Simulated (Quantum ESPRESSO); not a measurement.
```
CELL_PARAMETERS angstrom
      4.32288     0.00000     0.00000
      0.00000     4.32288     0.00000
      0.00000     0.00000     4.19448
ATOMIC_POSITIONS crystal
  Mg 0.00000 0.50000 0.50000
  Mg 0.50000 0.00000 0.50000
  Mg 0.50000 0.50000 0.00000
  Zn 0.00000 0.00000 0.00000
  O  0.50000 0.00000 0.00000
  O  0.00000 0.50000 0.00000
  O  0.00000 0.00000 0.50000
  O  0.50000 0.50000 0.50000
```
The cell was made here from a computed Materials Project entry: strained by -2 % along the cube axis and by +1 % across it, atoms relaxed (PBE without dispersion, pw.x of a modified build of Quantum ESPRESSO, symmetry kept). The parent is Mg3ZnO4 in Pm-3m; whether this form has been observed was not checked. Stability against distortions was not tested.

A lattice sum over point charges, one formal value an element (Mg +2, Zn +2, O -2), with no Sternheimer factor, costs far less than a self-consistent run. Taken along the main axis of each site's self-consistent tensor, it gives:

```csv
site,"V along that axis, point charges (a.u.)"
"Mg1 (atoms 1, 2)",-0.011
Mg2 (atom 3),-0.011
Zn (atom 4),-0.011
"O1 (atoms 5, 6)",-0.006
O2 (atom 7),0.011
O3 (atom 8),0.011
```

Q: How do the values of PBE PAW (JTH datasets; density from pw.x of Quantum ESPRESSO, gradients reconstructed from it by a script) compare?

A: 
| site | Vzz, PAW (a.u.) | PAW over point charges |
|---|---|---|
| Mg1 | -0.079 | 7.1 |
| Mg2 | -0.089 | 8.0 |
| Zn | -0.183 | 16 |
| O1 | 0.399 | -72 |
| O2 | 0.432 | 39 |
| O3 | -0.045 | -4.0 |
Along that axis the sign differs on O1, O3.  Cores are frozen. Against all-electron runs on small test molecules, this scheme's |Vzz| missed by +4 % on Zn, −2 to +6 % on O. Mg had no test against all-electron runs.
